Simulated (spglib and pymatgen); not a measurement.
## BaAl2(SiO4)2 structure problem

```
BaAl2(SiO4)2
1.0
    5.34501     0.00000     0.00000
   -2.67250     4.62891     0.00000
    0.00000     0.00000     7.96329
Ba Al Si O
1 2 2 8
Direct
  0.00000   0.00000   0.00000
  0.66667   0.33333   0.70307
  0.33333   0.66667   0.29693
  0.66667   0.33333   0.28647
  0.33333   0.66667   0.71353
  0.66667   0.33333   0.48741
  0.33333   0.66667   0.51259
  0.56237   0.98877   0.79043
  0.43763   0.01123   0.20957
  0.01123   0.57360   0.79043
  0.98877   0.42640   0.20957
  0.42640   0.43763   0.79043
  0.57360   0.56237   0.20957
```

Task: Compute the reciprocal basis b1, b2, b3 (a_i·b_j = 2π δ_ij).

Result: rows in 1/Å:
```
1.1755  0.6787  0.0000
0.0000  1.3574  0.0000
0.0000  0.0000  0.7890
```

Zone volume 1.259 Å⁻³.

Task: How many irreducible k-points remain of a Γ-centred 6×6×4 mesh, with time reversal?

Result: 30 of 144.

Coordinates from mp-1019535 of the Materials Project (computed, not measured). (spglib and pymatgen; tolerance 0.01 Å.)
